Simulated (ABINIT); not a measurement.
ABINIT 10.0.3, DFT, PBE, plane waves, JTH v2.0 PBE PAW: NbB2, atoms displaced (from the phase in space group 191, mp-450), 3 atoms. Basis and mesh were picked for this test and aren't claimed converged.

```
Item                                                                Result
----------------------------------------  --------------------------------
cell                                      3.11, 3.11, 3.35 Å; 90, 90, 120°
distance to the nearest atom                                1.78 to 2.42 Å
task                                                                    md
ecut                                                                 15 Ha
pawecutdg                                                            30 Ha
nband                                                                   16
k mesh (ngkpt)                                                       6×6×6
shiftk                                                               0×0×0
nstep                                                                  100
occopt                                                                   7
tsmear                                                            0.002 Ha
diemac                                                                  12
prtwf                                                                    0
prtden                                                                   0
paral_kgb                                                                1
ranks over k-points and spins (np_spkpt)                                 2
ranks over bands (npband)                                                1
ranks over FFT planes (npfft)                                            1
bands a rank in one block (bandpp)                                      16
ionmov                                                                  12
ntime                                                                    6
dtion                                                                   40
mdtemp                                                             600×600
tolrff                                                                0.02
nline                                                          4 (default)
iscf                                                          17 (default)
npulayit                                                       7 (default)
diemix                                                       0.7 (default)
dielng                                                   1.07748 (default)
kptopt                                                         1 (default)
k-points after symmetry                                                112
bands                                                                   16
symmetry operations                                                      1
```

One run each.

All on 2 ranks. Base settings, kept where nothing else is said: wfoptalg = 114, rmm_diis = 0 (default), densfor_pred = 6 (default), extrapwf = 0 (default), istwfk = set by the k-point (default). The settings tried:
- densfor_pred = 1
- wfoptalg = 111, istwfk = *1
- densfor_pred = 3
- densfor_pred = 5, extrapwf = 1
- the base settings
- densfor_pred = 2
- rmm_diis = 1
- densfor_pred = 0
- densfor_pred = 5

Which settings need the fewest SCF iterations (all steps, the first included), which the most, and do any fail to converge?

Fewest SCF iterations (all steps, the first included), with those close behind: the base settings (22); rmm_diis = 1 (22); densfor_pred = 5 (23); densfor_pred = 5, extrapwf = 1 (23). Most among those that reach the base run's result: densfor_pred = 0 (36); densfor_pred = 1 (32); densfor_pred = 3 (32). All converged.

```
setting                         SCF iterations (all steps, the first included)        end
------------------------------  ----------------------------------------------  ---------
the base settings                                                           22  converged
rmm_diis = 1                                                                22  converged
densfor_pred = 5                                                            23  converged
densfor_pred = 5, extrapwf = 1                                              23  converged
wfoptalg = 111, istwfk = *1                                                 27  converged
densfor_pred = 2                                                            31  converged
densfor_pred = 3                                                            32  converged
densfor_pred = 1                                                            32  converged
densfor_pred = 0                                                            36  converged
```

An iteration's cost differs between solvers, so these counts don't give the time.
